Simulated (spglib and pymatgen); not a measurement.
Space group P2₁/m (No. 11); a = 9.1607 Å, b = 3.9071 Å, c = 17.4010 Å, α = γ = 90.00°, β = 101.94°

```tsv
atom	site	symmetry	x	y	z
In	2e	m	0.1837	0.2500	0.8117
In	2e	m	0.0682	0.7500	0.1225
In	2e	m	0.0240	0.7500	0.6034
In	2e	m	0.6727	0.2500	0.5315
In	2e	m	0.3549	0.2500	0.0464
In	2e	m	0.4681	0.7500	0.2760
S	2e	m	0.2464	0.2500	0.1747
S	2e	m	0.4638	0.2500	0.4106
S	2e	m	0.5574	0.7500	0.0898
S	2e	m	0.7605	0.2500	0.2720
S	2e	m	0.8341	0.2500	0.0039
S	2e	m	0.1162	0.7500	0.3484
S	2e	m	0.1686	0.2500	0.5322
```

Question: List the strongest reflections for Cu Kα1 radiation (λ = 1.54056 Å).

Answer: Simulated powder pattern, Cu Kα1, λ = 1.54056 Å (kinematic, ideal powder, no thermal factors, no anomalous dispersion; the 30 strongest lines at most, above 1 %, up to 2θ = 90°):

```json
[
 {"2θ (°)": "19.40", "d (Å)": "4.573", "I/Imax (%)": "23", "hkl": "(-2 0 1)"},
 {"2θ (°)": "20.16", "d (Å)": "4.401", "I/Imax (%)": "52", "hkl": "(103)"},
 {"2θ (°)": "21.16", "d (Å)": "4.196", "I/Imax (%)": "23", "hkl": "(-1 0 4)"},
 {"2θ (°)": "23.34", "d (Å)": "3.808", "I/Imax (%)": "35", "hkl": "(011)"},
 {"2θ (°)": "24.93", "d (Å)": "3.569", "I/Imax (%)": "71", "hkl": "(104)"},
 {"2θ (°)": "24.96", "d (Å)": "3.565", "I/Imax (%)": "20", "hkl": "(-1 1 1)"},
 {"2θ (°)": "25.06", "d (Å)": "3.551", "I/Imax (%)": "20", "hkl": "(012)"},
 {"2θ (°)": "25.82", "d (Å)": "3.448", "I/Imax (%)": "37", "hkl": "(111)"},
 {"2θ (°)": "25.98", "d (Å)": "3.427", "I/Imax (%)": "30", "hkl": "(-1 0 5)"},
 {"2θ (°)": "26.16", "d (Å)": "3.403", "I/Imax (%)": "30", "hkl": "(-1 1 2)"},
 {"2θ (°)": "27.79", "d (Å)": "3.208", "I/Imax (%)": "59", "hkl": "(112)"},
 {"2θ (°)": "29.46", "d (Å)": "3.030", "I/Imax (%)": "39", "hkl": "(-2 0 5)"},
 {"2θ (°)": "29.54", "d (Å)": "3.021", "I/Imax (%)": "45", "hkl": "(-3 0 2)"},
 {"2θ (°)": "31.50", "d (Å)": "2.838", "I/Imax (%)": "49", "hkl": "(211)+(006)"},
 {"2θ (°)": "31.82", "d (Å)": "2.810", "I/Imax (%)": "25", "hkl": "(204)"},
 {"2θ (°)": "32.26", "d (Å)": "2.773", "I/Imax (%)": "74", "hkl": "(-2 1 3)"},
 {"2θ (°)": "33.50", "d (Å)": "2.673", "I/Imax (%)": "42", "hkl": "(212)"},
 {"2θ (°)": "33.68", "d (Å)": "2.659", "I/Imax (%)": "34", "hkl": "(-2 0 6)"},
 {"2θ (°)": "34.57", "d (Å)": "2.592", "I/Imax (%)": "100", "hkl": "(-2 1 4)"},
 {"2θ (°)": "37.36", "d (Å)": "2.405", "I/Imax (%)": "19", "hkl": "(-3 1 1)"},
 {"2θ (°)": "37.90", "d (Å)": "2.372", "I/Imax (%)": "31", "hkl": "(115)"},
 {"2θ (°)": "39.21", "d (Å)": "2.296", "I/Imax (%)": "49", "hkl": "(016)"},
 {"2θ (°)": "43.82", "d (Å)": "2.064", "I/Imax (%)": "25", "hkl": "(402)"},
 {"2θ (°)": "45.59", "d (Å)": "1.988", "I/Imax (%)": "19", "hkl": "(-3 1 6)"},
 {"2θ (°)": "46.44", "d (Å)": "1.954", "I/Imax (%)": "63", "hkl": "(020)"},
 {"2θ (°)": "47.79", "d (Å)": "1.902", "I/Imax (%)": "33", "hkl": "(-4 1 4)"},
 {"2θ (°)": "47.84", "d (Å)": "1.900", "I/Imax (%)": "23", "hkl": "(-1 1 8)"},
 {"2θ (°)": "48.68", "d (Å)": "1.869", "I/Imax (%)": "19", "hkl": "(018)"},
 {"2θ (°)": "52.38", "d (Å)": "1.745", "I/Imax (%)": "25", "hkl": "(413)+(501)"},
 {"2θ (°)": "53.42", "d (Å)": "1.714", "I/Imax (%)": "26", "hkl": "(124)+(-2 0 10)"}
]
```

Structure: Materials Project mp-555853, relaxed with DFT. Worked out with spglib and pymatgen to 0.01 Å.
